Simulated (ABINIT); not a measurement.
# KScS2: optical spectrum from first principles

Aim: the dielectric function of KScS2, and the optical constants that follow from it.

Calculated with ABINIT 10.8.3; DFT, PBE, plane waves with norm-conserving potentials (PseudoDojo), scalar-relativistic, independent-particle linear optical response without local fields.

### Step 1. Set-up

The structure is trigonal, space group R-3m (No. 166). The conventional cell has a = 3.811 Å, b = 3.811 Å, c = 21.719 Å, α = 90.00°, β = 90.00°, γ = 120.00°. Nearest to Sc lie 6 S at 2.61 Å. K has 6 S at 3.13 Å nearest. Nearest to S lie 3 Sc at 2.61 Å and 3 K at 3.13 Å. Farther neighbours and most contacts between anions are not listed.

### Step 2. Ground state, bands and velocity matrix elements

The self-consistent density comes first; it also tells whether there is a gap, which decides the occupations and the need for a Drude term.

This step: DFT, PBE, plane waves with norm-conserving potentials (PseudoDojo), scalar-relativistic, ground state, bands at fixed density and velocity matrix elements (ABINIT 10.8.3).

File run.abi:

```
# ground state, bands on a dense mesh, and the derivatives d/dk of the wave functions
ndtset 3

ngkpt1 7 7 7
shiftk1 0.0 0.0 0.0
tolvrs1 1.0d-12
nband1 20
prtden1 1

iscf2 -2
getden2 1
ngkpt2 10 10 10
shiftk2 0.0 0.0 0.0
kptopt2 1
nband2 55
nbdbuf2 4
tolwfr2 1.0d-14

optdriver3 8
wfk_task3 "wfk_ddk"
prtevk3 1
getwfk3 2
getden3 1
iscf3 -2
ngkpt3 10 10 10
shiftk3 0.0 0.0 0.0
kptopt3 1
nband3 55

nshiftk 1
occopt 3
tsmear 0.001837
ecut 45.0
nstep 80
iomode 3
chksymbreak 0
chkprim 0
chksymtnons 0
acell 3*1.0 Angstrom
rprim
  1.905300000011 1.100025467894 7.239666666700
  -1.905300000011 1.100025467894 7.239666666700
  0.000000000000 -2.200050935787 7.239666666700
natom 4
ntypat 3
znucl 21 19 16
typat 1 2 3 3
xred
  0.500000000000 0.500000000000 0.500000000000
  0.000000000000 0.000000000000 0.000000000000
  0.768870000000 0.768870000000 0.768870000000
  0.231130000000 0.231130000000 0.231130000000
pseudos "Sc.upf, K.upf, S.upf"
```

Launch:

```bash
mpirun -n 4 abinit run.abi
```

Numbers of over 12 decimals in the logs are rounded to 6 here.

The program printed:

```text
DATASET    1 : space group R-3 m (#166); Bravais hR (rhombohedral)
 DATASET    2 : space group R-3 m (#166); Bravais hR (rhombohedral)
 DATASET    3 : space group R-3 m (#166); Bravais hR (rhombohedral)
            ngfft          90      90      90
                         0.03499    0.03499    0.03499    0.01749    0.01749    0.03499
                         0.03499    0.01749    0.01749    0.01749    0.00583    0.01749
                         0.01749    0.01749    0.01749    0.01749    0.01749    0.03499
                         0.03499    0.03499    0.03499    0.01749    0.03499    0.03499
                         0.03499    0.01749    0.03499    0.01749    0.00583    0.01749
                         0.01749    0.01749    0.01749    0.03499    0.03499    0.01749
                         0.00600    0.01200    0.01200    0.01200    0.01200    0.01200
                         0.01200    0.01200    0.00600    0.00600    0.01200    0.01200
                         0.01200    0.01200    0.01200    0.00600    0.00600    0.01200
                         0.01200    0.01200    0.00600    0.00600    0.01200    0.00600
                         0.00300    0.00200    0.00600    0.00600    0.00600    0.00600
                         0.00600    0.00600    0.00600    0.00600    0.00600    0.01200
                         0.01200    0.01200    0.01200    0.01200    0.01200    0.01200
                         0.00600    0.01200    0.01200    0.01200    0.01200    0.01200
                         0.01200    0.01200    0.00600    0.00600    0.01200    0.01200
                         0.01200    0.01200    0.01200    0.00600    0.00600    0.01200
[...]
== DATASET  1 ==================================================================
 Real(R)+Recip(G) space primitive vectors, cartesian coordinates (Bohr,Bohr^-1):
 R(1)=  3.6004952  2.0787469 13.6809872  G(1)=  0.1388698  0.0801765  0.0243647
 R(2)= -3.6004952  2.0787469 13.6809872  G(2)= -0.1388698  0.0801765  0.0243647
 R(3)=  0.0000000 -4.1574937 13.6809872  G(3)=  0.0000000 -0.1603530  0.0243647
 Unit cell volume ucvol=  6.1437358E+02 bohr^3
 Angles (23,13,12)=  2.91686904E+01  2.91686904E+01  2.91686904E+01 degrees
 getcut: wavevector=  0.0000  0.0000  0.0000  ngfft=  90  90  90
     iter   Etot(hartree)      deltaE(h)  residm     vres2
 ETOT  1  -100.62152695424    -1.006E+02 6.263E-02 3.534E+03
 ETOT  2  -100.52627943490     9.525E-02 7.574E-02 1.469E+04
 ETOT  3  -100.78167685693    -2.554E-01 9.147E-03 8.455E+01
 ETOT  4  -100.78295752433    -1.281E-03 9.994E-03 5.357E+01
 ETOT  5  -100.78327549947    -3.180E-04 3.324E-03 1.922E+00
 ETOT  6  -100.78329246058    -1.696E-05 7.822E-03 1.077E+00
 ETOT  7  -100.78329984414    -7.384E-06 1.724E-03 1.148E-02
 ETOT  8  -100.78330018623    -3.421E-07 2.658E-03 3.273E-03
 ETOT  9  -100.78330023605    -4.982E-08 2.184E-03 4.397E-04
 ETOT 10  -100.78330024117    -5.117E-09 1.751E-03 5.215E-05
 ETOT 11  -100.78330024202    -8.511E-10 1.871E-03 4.259E-06
 ETOT 12  -100.78330024215    -1.272E-10 1.195E-03 3.157E-07
 ETOT 13  -100.78330024215    -3.013E-12 1.111E-03 2.698E-08
 ETOT 14  -100.78330024216    -1.414E-11 6.143E-04 9.233E-10
 ETOT 15  -100.78330024215     8.370E-12 5.417E-04 1.504E-11
 ETOT 16  -100.78330024215     6.807E-12 3.233E-04 2.105E-11
 ETOT 17  -100.78330024215    -6.295E-12 2.456E-04 3.557E-13
 At SCF step   17       vres2   =  3.56E-13 < tolvrs=  1.00E-12 =>converged.
 Cartesian components of stress tensor (hartree/bohr^3)
  sigma(1 1)= -4.29091434E-05  sigma(3 2)=  0.00000000E+00
  sigma(2 2)= -4.29091434E-05  sigma(3 1)=  0.00000000E+00
  sigma(3 3)= -3.91401381E-05  sigma(2 1)=  0.00000000E+00
 Mean square residual over all n,k,spin=   15.596E-07; max=  24.558E-05
 Fermi (or HOMO) energy (hartree) =   0.19519   Average Vxc (hartree)=  -0.34283
 Eigenvalues (hartree) for nkpt=  44  k points:
 kpt#   1, nband= 20, wtk=  0.00292, kpt=  0.0000  0.0000  0.0000 (reduced coord)
  -1.63822   -0.91409   -0.85278   -0.85032   -0.85032   -0.31659   -0.30343   -0.30343
  -0.27786   -0.23095    0.03599    0.09839    0.09839    0.14713    0.16282    0.16282
   0.25376    0.25376    0.26211    0.30908
   2.00000    2.00000    2.00000    2.00000    2.00000    2.00000    2.00000    2.00000
   2.00000    2.00000    2.00000    2.00000    2.00000    2.00000    2.00000    2.00000
   0.00000    0.00000    0.00000    0.00000
kinetic             :  3.56661918415947E+01
hartree             :  2.22881213769255E+01
xc                  : -2.09463622893626E+01
Ewald energy        : -6.80342652691132E+01
psp_core            :  2.08035924334607E+00
local_psp           : -8.15532093920685E+01
non_local_psp       :  9.71586424658417E+00
internal            : -1.00783300242094E+02
'-kT*entropy'       : -6.05249078190001E-11
total_energy        : -1.00783300242154E+02
total_energy_eV     : -2.74245331003393E+03
 Cartesian components of stress tensor (hartree/bohr^3)
  sigma(1 1)= -4.29091434E-05  sigma(3 2)=  0.00000000E+00
  sigma(2 2)= -4.29091434E-05  sigma(3 1)=  0.00000000E+00
  sigma(3 3)= -3.91401381E-05  sigma(2 1)=  0.00000000E+00
-Cartesian components of stress tensor (GPa)         [Pressure=  1.2255E+00 GPa]
== DATASET  2 ==================================================================
 Real(R)+Recip(G) space primitive vectors, cartesian coordinates (Bohr,Bohr^-1):
 R(1)=  3.6004952  2.0787469 13.6809872  G(1)=  0.1388698  0.0801765  0.0243647
 R(2)= -3.6004952  2.0787469 13.6809872  G(2)= -0.1388698  0.0801765  0.0243647
 R(3)=  0.0000000 -4.1574937 13.6809872  G(3)=  0.0000000 -0.1603530  0.0243647
 Unit cell volume ucvol=  6.1437358E+02 bohr^3
 Angles (23,13,12)=  2.91686904E+01  2.91686904E+01  2.91686904E+01 degrees
 getcut: wavevector=  0.0000  0.0000  0.0000  ngfft=  90  90  90
 Mean square residual over all n,k,spin=   54.242E-16; max=  99.994E-16
 Eigenvalues (hartree) for nkpt= 116  k points:
 kpt#   1, nband= 55, wtk=  0.00100, kpt=  0.0000  0.0000  0.0000 (reduced coord)
  -1.63822   -0.91409   -0.85278   -0.85032   -0.85032   -0.31659   -0.30343   -0.30343
  -0.27786   -0.23095    0.03599    0.09839    0.09839    0.14713    0.16282    0.16282
   0.25376    0.25376    0.26211    0.30892    0.32389    0.32389    0.37142    0.40086
   0.44327    0.44327    0.49702    0.49702    0.49774    0.49774    0.54404    0.58486
   0.62857    0.62857    0.62948    0.64641    0.64641    0.68759    0.74336    0.74336
   0.75372    0.76040    0.82553    0.82553    0.86011    0.93610    0.93610    0.93829
   1.02437    1.02437    1.04408    1.07213    1.08507    1.08507    1.12783
== DATASET  3 ==================================================================
            ngfft          90      90      90
[...]
0.01200    0.01200    0.01200    0.01200    0.01200    0.01200
                         0.00600    0.01200    0.01200    0.01200    0.01200    0.01200
                         0.01200    0.01200    0.00600    0.00600    0.01200    0.01200
                         0.01200    0.01200    0.01200    0.00600    0.00600    0.01200
                         0.01200    0.01200    0.00600    0.00600    0.01200    0.00600
                         0.00300    0.00200    0.00600    0.00600    0.00600    0.00600
                         0.00600    0.00600    0.00600    0.00600    0.00600    0.01200
                         0.01200    0.01200    0.01200    0.01200    0.01200    0.01200
[shortened to cell, iterations, levels, energies and stress; the echo of variables, forces, comments, warnings and credits are left out]
```

Run time: 25 min. Hardware: 4 MPI ranks of Arm Neoverse V2, shared host; peak memory 0.42 GiB.

This step gave:

| Quantity | Value |
| --- | --- |
| total energy | -100.8 Ha |
| gap on the k-mesh | 1.750 eV |
| direct gap on the mesh | 2.474 eV |

There is a gap, 1.75 eV on this mesh (points off the mesh can give less), so no carriers' term is needed.

### Step 3. Optical response

With the density converged, the vertical transitions are summed over the zone.

This step: DFT, PBE, plane waves with norm-conserving potentials (PseudoDojo), scalar-relativistic, independent-particle linear optical response without local fields (ABINIT 10.8.3).

File optic.abi:

```
&FILES
 ddkfile_1 = 'runo_DS3_1_EVK.nc',
 ddkfile_2 = 'runo_DS3_2_EVK.nc',
 ddkfile_3 = 'runo_DS3_3_EVK.nc',
 wfkfile = 'runo_DS2_WFK.nc'
/
&PARAMETERS
 broadening = 0.001837,
 domega = 0.0020212,
 maxomega = 0.80849,
 scissor = 0.0,
 tolerance = 0.002,
 nband_sum = 51
/
&COMPUTATIONS
 num_lin_comp = 2,
 lin_comp = 11, 33,
 num_nonlin_comp = 0,
 num_linel_comp = 0,
 num_nonlin2_comp = 0
/
```

Launch:

```bash
optic optic.abi
```

The program printed:

```text

 OPTIC has originally been developed by
 S. Sharma, J. K. Dewhurst and C. Ambrosch-Draxl, Phys. Rev. B 67, 165332 (2003), and
 S. Sharma and C. Ambrosch-Draxl, Physica Scripta T 109 (2004).

 rprimd(bohr)      =   3.60050   2.07875  13.68099
                      -3.60050   2.07875  13.68099
                       0.00000  -4.15749  13.68099
 natom             =       4
 nkpt,mband        =     116      55
 ecut              =  45.00000 Ha
 newocc: new Fermi energy is       0.194878 , with nelect=     32.000000, Number of bisection calls: 21
 Fermi level: 5.3029  (eV)

 fermie            =   0.19488 Ha   5.30291 eV
 Scissor shift     =   0.00000 Ha
 Tolerance on closeness to singularities     =   0.00200 Ha
 Smearing factor      =   0.00184 Ha
 Will use the antiresonant approximation (meaning that the antiresonant terms are neglected)
 Will not perform the bands decomposition
 linear coeffs to be calculated :
 11 33
 non-linear coeffs to be calculated :

 electronic part of electro-optic coeffs to be calculated :

 non-linear coeffs (V2) to be calculated :

 linear optic matrix elements will be printed :0
 optic : Call pmat2cart
 No scissor shift to be applied. Returning to main optic routine.
 optic : Call linopt
  linopt            1           1
 calculated the component:           1           1   of dielectric function
  with broadening:         (0.000000,1.83700000000000009E-003)
 and scissors shift:   0.000000
 energy window:   73.250000      eV   2.691888      Ha
  linopt            3           3
 calculated the component:           3           3   of dielectric function
  with broadening:         (0.000000,1.83700000000000009E-003)
 and scissors shift:   0.000000
 energy window:   73.250000      eV   2.691888      Ha
 optic : Call nlinopt
 optic : Call linelop
 optic : Call nonlinopt

================================================================================

 Calculation completed.
-
program: optic
version: 10.8.3
start_datetime:
end_datetime:
overall_cpu_time:           1.1
overall_wall_time:           1.1
mpi_procs: 1
omp_threads: 1
...
```

Wall time 1.6 s (1 thread); peak memory 0.07 GiB.

Read-outs, printed or worked out from the files:

- electronic dielectric constant ε∞, mean over x, y and z (by symmetry where fewer were run): 6.383

The Im ε has structure finer than the step of the table below, so its rows give means over 0.5 eV, whole bins alone (the curve runs from 0.0550 to 21.9 eV). Peaks (eV: height): E ∥ x 2.86: 11.0, 4.56: 9.61, 5.50: 7.42, 7.48: 5.04, 9.24: 3.70; E ∥ z 3.13: 4.54, 3.57: 4.57, 4.84: 9.79, 6.82: 6.31, 7.81: 7.69, 21.28: 1.73.

Sum at mesh points, not converged in k; values under the direct gap are tails of Lorentzian lines. Table of Im ε by photon energy; means over each step:

| photon energy (eV) | E ∥ x | E ∥ z |
| --- | --- | --- |
| 0.5 | 0.0171 | 0.00947 |
| 1.0 | 0.0399 | 0.0211 |
| 1.5 | 0.0816 | 0.0394 |
| 2.0 | 0.213 | 0.0810 |
| 2.5 | 3.10 | 0.570 |
| 3.0 | 9.41 | 3.66 |
| 3.5 | 5.47 | 3.71 |
| 4.0 | 3.60 | 3.22 |
| 4.5 | 7.91 | 5.95 |
| 5.0 | 7.40 | 7.60 |
| 5.5 | 6.63 | 5.82 |
| 6.0 | 5.68 | 4.56 |
| 6.5 | 3.50 | 4.63 |
| 7.0 | 2.89 | 5.28 |
| 7.5 | 4.18 | 5.90 |
| 8.0 | 3.84 | 5.30 |
| 8.5 | 2.65 | 3.84 |
| 9.0 | 3.21 | 3.39 |
| 9.5 | 3.20 | 3.04 |
| 10.0 | 3.01 | 3.01 |
| 10.5 | 2.17 | 2.29 |
| 11.0 | 2.29 | 2.24 |
| 11.5 | 2.17 | 2.33 |
| 12.0 | 2.00 | 2.07 |
| 12.5 | 1.98 | 1.91 |
| 13.0 | 1.61 | 1.67 |
| 13.5 | 1.28 | 1.27 |
| 14.0 | 0.981 | 0.757 |
| 14.5 | 0.855 | 0.659 |
| 15.0 | 0.685 | 0.729 |
| 15.5 | 0.662 | 0.628 |
| 16.0 | 0.541 | 0.495 |
| 16.5 | 0.540 | 0.469 |
| 17.0 | 0.598 | 0.554 |
| 17.5 | 0.618 | 0.404 |
| 18.0 | 0.914 | 0.419 |
| 18.5 | 0.948 | 0.437 |
| 19.0 | 0.953 | 0.427 |
| 19.5 | 0.595 | 0.592 |
| 20.0 | 0.723 | 0.980 |
| 20.5 | 0.881 | 1.06 |
| 21.0 | 0.917 | 1.37 |
| 21.5 | 0.939 | 1.44 |

The reflectivity at normal incidence has structure finer than the step of the table below, so its rows give means over 1 eV, whole bins alone (the curve runs from 0.0550 to 21.9 eV). Peaks (eV: height): E ∥ x 2.9: 38.3, 4.9: 35.8, 5.6: 35.3, 6.3: 37.0, 8.1: 29.1, 10.0: 30.4, 13.6: 29.3; E ∥ z 4.8: 36.5, 5.8: 30.2, 7.9: 42.6, 8.1: 36.5, 8.5: 35.3, 12.5: 34.8, 13.7: 39.3.

Sum at mesh points, not converged in k. The reflectivity at normal incidence by photon energy; means over each step:

| photon energy (eV) | E ∥ x (%) | E ∥ z (%) |
| --- | --- | --- |
| 1 | 20.7 | 17.3 |
| 2 | 25.6 | 19.9 |
| 3 | 33.7 | 24.9 |
| 4 | 24.1 | 23.8 |
| 5 | 32.8 | 30.8 |
| 6 | 32.7 | 24.2 |
| 7 | 19.6 | 24.8 |
| 8 | 25.2 | 32.9 |
| 9 | 20.4 | 27.7 |
| 10 | 25.0 | 27.1 |
| 11 | 20.9 | 22.9 |
| 12 | 22.0 | 25.0 |
| 13 | 26.2 | 29.7 |
| 14 | 25.1 | 33.4 |
| 15 | 17.4 | 18.3 |
| 16 | 9.41 | 12.8 |
| 17 | 4.25 | 6.62 |
| 18 | 5.09 | 2.93 |
| 19 | 8.70 | 1.58 |
| 20 | 4.93 | 4.12 |
| 21 | 7.26 | 9.15 |

The loss function −Im 1/ε at q → 0 has structure finer than the step of the table below, so its rows give means over 1 eV, whole bins alone (the curve runs from 0.0550 to 21.9 eV). Peaks (eV: height): E ∥ x 6.7: 0.394, 15.0: 1.56, 15.9: 1.57, 19.5: 1.36; E ∥ z 14.6: 1.69, 15.6: 1.85, 15.9: 2.02, 17.3: 1.52.

Sum at mesh points, not converged in k; values under the direct gap are tails of Lorentzian lines. Loss function −Im 1/ε at q → 0 against energy loss; means over each step:

| energy loss (eV) | E ∥ x | E ∥ z |
| --- | --- | --- |
| 1 | 8.0e-4 | 6.2e-4 |
| 2 | 0.00349 | 0.00200 |
| 3 | 0.0704 | 0.0415 |
| 4 | 0.0903 | 0.0608 |
| 5 | 0.118 | 0.107 |
| 6 | 0.185 | 0.167 |
| 7 | 0.285 | 0.163 |
| 8 | 0.273 | 0.190 |
| 9 | 0.311 | 0.294 |
| 10 | 0.357 | 0.353 |
| 11 | 0.445 | 0.430 |
| 12 | 0.485 | 0.456 |
| 13 | 0.587 | 0.541 |
| 14 | 0.910 | 0.967 |
| 15 | 1.39 | 1.43 |
| 16 | 1.38 | 1.71 |
| 17 | 0.852 | 1.23 |
| 18 | 0.643 | 0.771 |
| 19 | 0.950 | 0.478 |
| 20 | 0.771 | 0.452 |
| 21 | 0.827 | 0.567 |

At chosen wavelengths:

| wavelength (nm) | n x | k x | R (%) x | 1/α x | n z | k z | R (%) z | 1/α z |
| --- | --- | --- | --- | --- | --- | --- | --- | --- |
| 800 | 2.78 | 0.015 | 22.2 | 4.2 µm | 2.49 | 0.008 | 18.2 | 7.7 µm |
| 532 | 3.32 | 0.090 | 28.8 | 470 nm | 2.72 | 0.029 | 21.4 | 1.5 µm |
| 405 | 3.00 | 1.520 | 34.5 | 21 nm | 2.88 | 0.717 | 26.0 | 45 nm |
| 365 | 2.33 | 1.404 | 28.6 | 21 nm | 2.71 | 0.529 | 22.8 | 55 nm |
| 308 | 2.65 | 0.686 | 23.2 | 36 nm | 2.68 | 0.602 | 22.9 | 41 nm |
| 248 | 2.07 | 1.690 | 32.6 | 12 nm | 2.31 | 1.383 | 28.2 | 14 nm |
| 193 | 1.21 | 1.515 | 32.6 | 10 nm | 2.04 | 1.182 | 23.3 | 13 nm |

Below the direct gap, k and the depth come from the tails of the Lorentzian lines, not from transitions.

Rows near the edge hang on the gap, which this functional as a rule makes too small, and phonon-assisted absorption is left out.

### Step 4. Results

```json
{
  "electronic dielectric constant ε∞, mean over x, y and z (by symmetry where fewer were run) (independent particles)": "6.38"
}
```

What this shows: At this level (PBE, independent particles) KScS2 has a mean ε∞ = 6.38 and n = 2.64 at 1550 nm (E ∥ x). On the mesh the gap is 1.75 eV and the least direct gap 2.47 eV, so on this mesh the band edges lie at different points. The static values by axis are 6.74 (x), 5.67 (z). Excitons and phonon-assisted transitions are missing, and so are local fields; PBE gaps are as a rule too small, which pulls the onset down and ε∞ up. The curves end at 22 eV, about where the summed bands run out. The sum runs over mesh points 0.19 Å⁻¹ apart with no interpolation, so peaks are partly noise of the mesh and static values carry its error. Besides steps told in other documents, this task had 1 run with a known fault of program or setting; those not told in a step above aren't shown.

[Logs are printed without paths, hosts, clocks, repeated set-up lines and the standing remarks that a program may print on its own settings, such as how far it seeks lower states.]

[Hosts, paths, dates, database ids (printed as entryN), source tags and the programs' standing remarks are cut or masked in the printed files.]
